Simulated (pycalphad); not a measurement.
All values are pycalphad results on the COST 507 light-alloy database (1999) (1 atm), not direct measurements. The data set is of 1999 and partly superseded. Kinetics are ignored, which matters at the lower temperatures.

Task: How does the equilibrium phase assembly of Al-3.145Cu (wt.%) change on cooling from 1100 K to 400 K?

Result: 
```csv
T (K),phases above,phases below
925.2,liquid,fcc + liquid
859.7,fcc + liquid,fcc
752.9,fcc,ALCU_THETA + fcc
```
Changes were sought between steps of 20 K, so a narrower field can be missed.

Database names, with the compositions (at.%) that they take in these runs: ALCU_THETA: Al 67 Cu 32.
